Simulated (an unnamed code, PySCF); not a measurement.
System: AlF, net charge 0, singlet state. SMILES: [F][Al]
Structure (B3LYP-D3(BJ)/def2-TZVP (unnamed code) minimum search):
```
Al
F 1 1.6716
```

Wanted: atomisation energy, in kcal/mol. Conventions: 6-311+G** with 5d, 6d on Na to Ar in the unnamed code; atomisation electronic, to ground-state atoms; open shells spin-unrestricted; non-relativistic; frozen cores in correlated levels; 6-31G* and kin with 6d, 5d where marked; no spin-orbit coupling. CBS marks a two-point X^-3 extrapolation of the correlation energy; Hartree-Fock from the larger set (for Q and 5 zeta extrapolated as (X+1)exp(-9√X)). First-principles rows: single points at B3LYP-D3(BJ) geometries (unnamed code).

Coupled cluster (unnamed code) is a level with limits of its own, used here on species with T1 under 0.025 (0.045 for open shells) and stable references: CCSD(T)/CBS(cc-pV(Q+d)Z,cc-pV(5+d)Z).

Value to compare with, CCSD(T)/CBS(cc-pV(Q+d)Z,cc-pV(5+d)Z) (unnamed code): 163.4 kcal/mol.

```tsv
level	program	atomisation energy (kcal/mol)	difference
HF/3-21G	unnamed code	102.4	-61.0
HF/6-311+G**	unnamed code	114.4	-49.0
SVWN5/6-31G*	unnamed code	181.0	17.6
BLYP/6-31G*	unnamed code	161.1	-2.3
BP86/def2-SVP	PySCF	160.8	-2.6
B3LYP/3-21G	unnamed code	146.7	-16.7
B3LYP/6-31G	unnamed code	139.4	-24.0
B3LYP/6-31G*	unnamed code	157.1	-6.3
PBE0/6-311+G**	unnamed code	151.3	-12.1
MP2/6-31G*	unnamed code	159.2	-4.2
B3LYP/def2-TZVPD	unnamed code	159.1	-4.3
wB97X-V/def2-TZVPD	unnamed code	160.6	-2.8
```

Among the 10 habitual levels, HF/3-21G lies farthest from CCSD(T)/CBS(cc-pV(Q+d)Z,cc-pV(5+d)Z) (unnamed code) (-61.0 kcal/mol); 1 of 10 lie above it, and their mean absolute difference is 19.6 kcal/mol, the median 14.4. One case shows no general order.

The levels are drawn from those run, B3LYP/6-31G* more often than the rest, none by its result; runs whose electronic state is in doubt are left out.
